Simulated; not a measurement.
**Nanostructures of Ge (diamond structure): hybrid gap against semilocal gap**

Plane waves, PAW; PBE and HSE06 on the PBE geometry and mesh.

Films, wires, ribbons, tubes and dots with vacuum; gaps on the k-mesh of each run; no spin-orbit coupling. 9 of 14 runs at hand, spread evenly through the series. Cells whose bonds changed on relaxing are not counted.

| cut as | PBE gap g (eV) | HSE06 gap (eV) | fit | residual |
|---|---|---|---|---|
| (110) film, 5 layers, monohydride | 0.77 | 1.39 | 1.41 | -0.02 |
| (111) film, 2 layers, monohydride (germanane, held at the bulk lattice) | 1.00 | 1.71 | 1.65 | 0.06 |
| (100) film, 8 layers, dihydride | 1.08 | 1.72 | 1.74 | -0.02 |
| (110) film, 3 layers, monohydride | 1.22 | 1.89 | 1.89 | 0.00 |
| (100) film, 7 layers, dihydride | 1.41 | 2.04 | 2.08 | -0.04 |
| (110) film, 2 layers, monohydride | 1.75 | 2.46 | 2.44 | 0.02 |
| (100) film, 4 layers, dihydride | 1.94 | 2.68 | 2.64 | 0.04 |
| [110] wire, round, centred on channel, 0.72 nm across | 2.14 | 2.82 | 2.85 | -0.03 |

Least squares on these 8 rows with a + b·g gives a = 0.6037, b = 1.050; the standard error (residuals over rows less coefficients) is 0.038 eV.

Task: One run of the series is withheld: [100] wire, round, centred on atom, 0.69 nm across, PBE gap g (eV) 3.84. What does the fit predict for it, and what does the run give?

Result: The fit gives 4.64 eV; the run gives 4.76 eV. The fit is low by 0.12 eV, about 3 times its standard error. The row lies beyond the fitted range.
